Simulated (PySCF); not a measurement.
Gas-phase reaction: Ga(CH3)2Cl + 2 Cl → GaCl3 + 2 CH3

Computed with PySCF and rigid-rotor harmonic-oscillator thermochemistry at 1 bar. † marks an energy on the PBE0/def2-TZVP geometry and frequencies; other levels use their own. MP2 freezes the core. 6-31G* has spherical d functions here. Open shells (unrestricted): Cl (multiplicity 2), CH3 (multiplicity 2); the rest are closed-shell singlets. Spin-orbit splitting is ignored; it lowers the true energy and changes the entropy of Cl. Ga: all electrons, no relativistic terms. Ga(CH3)2Cl: computed as isolated molecules; such fragments, hydroxides, amides, oligomers or adducts are transient or little studied in the gas. MP2 isn't extrapolated to the basis-set limit.

LDA/def2-TZVP† gives ΔH°(298 K) = -214 kJ.

**Question.** What do HF/6-31G*, MP2/def2-SVP†, BLYP/def2-TZVP† give?

**Answer.** HF/6-31G*: -191 kJ; MP2/def2-SVP†: -202 kJ; BLYP/def2-TZVP†: -212 kJ. For scale, ΔH°(298 K) is -214 kJ at this level, -213 kJ at ωB97M-V/def2-TZVP†, and runs from -254 to -184 kJ over the 18 levels computed.
